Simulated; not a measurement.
# Sr2C (model cell, started as cuprite): a soft mode frozen in, part 3 of 3

Wanted: the energy along a soft mode of Sr2C (model cell, started as cuprite) and the structure at the end.

DFT PBE, scalar-relativistic, plane waves, PAW.

So far. Step 5 (Energy along the mode, all amplitudes (two of the runs …): The lowest of the steps tried is at 0.45 Å, 21.4 meV/atom below the parent; the bottom of the well need not coincide with a step. Step 7 (The new phase in its own primitive cell): The largest force component left is 0.17 meV/Å and the pressure is -0.001 GPa, within the tolerances set. The cell now holds 26.70 Å³/atom.

The structure was built from a prototype and need not be the compound's stable phase.

### Step 8. Modes of the new phase

A relaxed structure may still be a saddle point, so its zone-centre modes are computed. No field response is asked, since the mesh shows no gap.

Input file input.yaml:

```yaml
crystal:
  lattice:
    - [6.4805458289, 0.0, 0.0]
    - [0.0, 3.5178885125, 3.5139354341]
    - [0.0, -3.5178885125, 3.5139354341]
  atoms:
    - { symbol: C, position: [0.8065431975, 0.3263757213, 0.8263757213] }
    - { symbol: C, position: [0.1934568025, 0.8263757213, 0.3263757213] }
    - { symbol: Sr, position: [0.4165734643, 0.3054089016, 0.8054089016] }
    - { symbol: Sr, position: [0.0, 0.8223852171, 0.8223852171] }
    - { symbol: Sr, position: [0.5834265357, 0.8054089016, 0.3054089016] }
    - { symbol: Sr, position: [0.0, 0.3223852171, 0.3223852171] }
kpoints:
  mp_grid: { grid: [6, 6, 6] }
hamiltonian:
  xc: pbe
scf:
  occupations: { method: methfessel_paxton, width: 0.15 }
output:
  eigenvalues: true
phonons:
  method: dfpt
```

On the command line:

```
> dft run input.yaml --threads 8 --pin off --max-ram 14336MiB --backend cpu --events-out ev --progress --plain --runs-dir out
```

Numbers of over 12 decimals in the logs are rounded to 6 here.

Log:

```text
[...]
Crystal: 6 atoms, lattice volume = 160.220 Å³
Basis set: ecut = 420 eV, 3153 PW (Γ), exchange–correlation on 90×72×72 points (8 copies of the dense FFT grid, shifted against one another)
Bands: 30, of which v1, the nominal top of the filled ones, is band 24 counted from 1 (23 counted from 0)
Symmetry: 4 space group operations
k-points: 112 of 216 (irreducible under 1 space group operation, time reversal used)
[...]
SCF iter   1: F=—  HF=-14675.074404 eV  |F-HF|=—  |Δ(HF+E_count)|=         —  Δρ=3.83e-3  dr2=3.02e-2  ethr=1.77e-3  ⟨swp⟩=10.1  Hψ=17942  notcnv=0
[...]
SCF iter  10: F=-14675.074292 eV  HF=-14675.074292 eV  |F-HF|=7.28e-12  |Δ(HF+E_count)|=  3.64e-11  S|Δr|=    0.00e0  Δρ=5.20e-8  dr2=4.43e-12  ethr=1.00e-12  ⟨swp⟩=11.5  Hψ=23712  notcnv=0
SCF 1 converged in 10 iterations: F = -14675.074292 eV  dr2 = 4.43e-12
[...]
SCF converged after 10 iterations
[...]
Free energy (F): -14675.074292 eV
[...]
Internal energy: -14675.076436 eV  (E = F + TS)
E sigma→0 (E₀):  -14675.074828 eV
Entropy (-TS):   0.002144 eV (0.357 meV/atom)
Fermi energy:    7.628522 eV
[...]
--- Band table (eV; the first three rows and the last of 112) ---
  k-point 0: bands = [... 20 lower, 6.6733, 6.7984, 7.4262, 7.4450, 7.6453, 7.7653, 9.1422, 9.9411, ... 2 higher]
  k-point 1: bands = [... 20 lower, 6.7039, 6.8977, 7.0818, 7.5453, 7.9745, 8.1710, 9.3471, 9.7974, ... 2 higher]
  k-point 2: bands = [... 20 lower, 6.7529, 6.8412, 7.1459, 7.2980, 8.7696, 8.7869, 9.6118, 9.8464, ... 2 higher]
  k-point 111: bands = [... 20 lower, 6.8617, 6.8637, 7.1438, 7.1563, 9.2653, 9.2787, 10.3164, 10.3211, ... 2 higher]
[...]
k mesh reduced under 1 symmetry operation, with k and −k counted as one. Each operation leaves every solved perturbation unchanged. A smaller set is not used because it would not reduce the number of displacements times k-points to solve
  ASR residual: 2.919e-5 → 0.000e0 eV/Å²; symmetrization residual: 2.837e-6 eV/Å²
  ASR residual per site (eV/Å²): 2.47e-5 2.47e-5 2.92e-5 2.01e-5 2.92e-5 2.01e-5
[...]
```

Elapsed: 87 s, on 8 threads of Arm Neoverse V1, shared host; peak memory 1.9 GiB.

Numbers from this step:

| Item | Value |
| --- | --- |
| sum-rule residual before enforcement | 2.92e-5 eV/Å² |
| point group | mm2 |
| highest optical mode at the zone centre (no LO-TO term) | 399.6 cm⁻¹ |
| lowest optical zone-centre mode | 11.25 cm⁻¹ |

Patterns of degenerate modes are one choice out of their space. Modes at Γ, with each element's share of the kinetic energy:

```csv
mode,frequency (cm⁻¹),symmetry,C %,Sr %
1,0.0,acoustic,6,94
2,0.0,acoustic,6,94
3,0.0,acoustic,6,94
4,11.2,B2,11,89
5,27.0,A1,10,90
6,93.1,B1,8,92
7,93.4,A2,7,93
8,104.0,B2,0,100
9,126.3,A1,4,96
10,156.4,B1,2,98
11,157.6,A2,2,98
12,166.8,B1,2,98
13,233.8,B2,82,18
14,234.5,A1,83,17
15,240.6,B1,90,10
16,245.4,A2,91,9
17,366.4,B1,93,7
18,399.6,A1,96,4
```

Displacements in mode 5 (27.0 cm⁻¹), the largest set to 1:
```
C1   0.07  0.00 -1.00
C2  -0.07  0.00 -1.00
Sr3 -0.03  0.00  0.84
Sr4  0.00  0.00 -0.71
Sr5  0.03  0.00  0.84
Sr6  0.00  0.00 -0.71
```

Displacements in mode 6 (93.1 cm⁻¹), the largest set to 1:
```
C1   0.05  0.00 -0.85
C2   0.05  0.00  0.85
Sr3  0.00  0.00 -1.00
Sr4 -0.01 -0.44  0.00
Sr5  0.00  0.00  1.00
Sr6 -0.01  0.44  0.00
```

Before it was imposed, the acoustic sum rule was missed by 2.9e-5 eV/Å². Small misses are needed for a sound result but don't prove that mesh and cutoff are converged. The lowest optical mode is real, 11.2 cm⁻¹.

### Step 9. The phases reached

The phases reached along the modes that were followed are set side by side.

Energies are those of the first relaxation, on the mesh of the frozen mode; space group, volume and gap are those of the last relaxation. Phases, by row:

```
         mode frozen in  space group  energy from parent (meV/atom)  volume (Å³/atom)  gap on mesh (eV)  lowest zone-centre optical mode (cm⁻¹)  largest shift (Å)
                 parent        Pn-3m                              0             35.84                 0                                       –                  –
q = (0, 0, 0), 92i cm⁻¹     P4_2/mnm                           -331             30.31                 0                                    26.2              0.711
q = (0, 0, 0), 92i cm⁻¹          R3m                         -125.1             30.63                 0                                    27.3               1.49
q = (0, 0, 0), 92i cm⁻¹         Aem2                         -255.3              26.7                 0                                    11.2              1.172
```

### Step 10. What came out

```json
{"unstable mode of the parent": "q = (0, 0, 0), 92i cm⁻¹", "depth at the lowest point sampled": "21.4 meV/atom", "largest atomic shift at that point": "0.45 Å", "space group reached (within 0.01 Å)": "Aem2", "energy gained over the parent (first relaxation, on the mesh of the frozen mode)": "255 meV/atom", "volume per atom, phase reached": "26.7 Å³", "lowest optical zone-centre mode, phase reached": "11.2 cm⁻¹", "highest optical mode at the zone centre (no LO-TO term), phase reached": "400 cm⁻¹"}
```

Along this mode the structure falls into Aem2, 255 meV/atom below the parent. At the parent's cell the well is 21.38 meV/atom deep on the steps tried, with its lowest point at a shift of 0.45 Å. Relaxing atoms and cell changes the gain by +233.96 meV/atom against the lowest step (energies at zero smearing). Most of the total comes from this relaxation. The new phase has no imaginary mode at the zone centre of its cell; other wavevectors were not checked. Of the 3 patterns followed to their end from this parent, this one ends 75.6 meV/atom above the lowest, P4_2/mnm. Each path keeps the symmetry of its pattern, so a lower phase may lie along a pattern not tried. With no gap, or one that is small against the smearing, the frequencies hang on the k mesh and the smearing, most of all near Kohn anomalies. An optical mode within 15 cm⁻¹ of zero is at the mercy of small errors in the force constants, and even its sign is uncertain. The starting cell was built on a prototype and not taken from a measurement, so the phase need not exist.

[Logs are printed without paths, hosts, clocks, repeated set-up lines and the standing remarks that a program may print on its own settings, such as how far it seeks lower states.]

[Hosts, paths, dates, database ids (printed as entryN), source tags and the programs' standing remarks are cut or masked in the printed files.]
